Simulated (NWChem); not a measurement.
C4H2ClF; SMILES C(/C#C)=C(/F)Cl

Program: NWChem. Pople sets run with spherical d functions. Coordinates come from a B3LYP/6-31G* (spherical d) optimisation. B3LYP is NWChem's, with the RPA form of VWN correlation. Level: B3LYP/6-31G* with SMD (1 M gas to 1 M solution), gas-phase geometry.

For solvent cyclohexane:

* **cavity-dispersion-structure term (kcal/mol)**: -0.7
* **dipole in solution (D)**: 1.08

Question: How do the values read with solvent methanol instead?

Answer: The cavity-dispersion-structure term (kcal/mol) comes out as 1.4 and the dipole in solution (D) is 1.24.
